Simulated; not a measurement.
Ba2NbGaSeO5 (double perovskite-derived) (I4mm), computed twice by G0W0.

```cif
data_structure
_symmetry_space_group_name_H-M 'P 1'
_symmetry_Int_Tables_number 1
_cell_length_a 6.1152
_cell_length_b 6.1152
_cell_length_c 6.1152
_cell_angle_alpha 122.834
_cell_angle_beta 122.834
_cell_angle_gamma 85.157
_cell_volume 154.17
loop_
_atom_site_label
_atom_site_type_symbol
_atom_site_fract_x
_atom_site_fract_y
_atom_site_fract_z
_atom_site_occupancy
Ba1 Ba 0.28748 0.78748 0.50000 1
Ba2 Ba 0.78748 0.28748 0.50000 1
Ga3 Ga 0.97101 0.97101 0.00000 1
Nb4 Nb 0.52671 0.52671 0.00000 1
O5 O 0.25243 0.25243 0.52905 1
Se6 Se 0.22451 0.22451 0.00000 1
O7 O 0.75119 0.75119 0.00000 1
O8 O 0.72338 0.72338 0.47095 1
O9 O 0.72338 0.25243 0.00000 1
O10 O 0.25243 0.72338 0.00000 1
```

The structure was relaxed with PBEsol. The runs that relaxed it are not among those shown. Spin-orbit coupling is left out unless a run names it. PAW set soft_2, made with PBE.

The first (start PBEsol, 4×4×4 mesh, 460 empty bands, screening to 120 eV; 4 threads of Arm Neoverse V1, shared host) gave, on its mesh: starting gap 1.18 eV, G0W0 gap 2.71 eV, RPA ε∞ (mean) 6.07, 17 min.

Question: The second changes empty bands from 460 to 116 and screening cutoff (eV) from 120.0 to 48. What does it give?

It gave: starting gap 1.18 eV, G0W0 gap 2.69 eV, RPA ε∞ (mean) 6.14, 96 s. The G0W0 gap moves by −0.02 eV, +0.00 eV from the start and −0.02 eV from the correction. Σc changes by +0.55 eV at the valence top and +0.53 eV at the conduction bottom, and Σx − Vxc between them by +0.00 eV.

Limits: not at the basis limit; no spin-orbit coupling.

[Paths, hosts, dates, memory and timing lines, banners, echoed tables and standing remarks are left out of the program output.]

[Logs are printed without paths, hosts, clocks, repeated set-up lines and the standing remarks that a program may print on its own settings, such as how far it seeks lower states.]

[Runs of the session that timed out or met a known fault of the program may be left out.]

[Cells called generated may have been cut or substituted from an entry of the Crystallography Open Database or the Materials Project.]

[Hosts, paths, dates, database ids (printed as entryN), source tags and the programs' standing remarks are cut or masked in the printed files.]
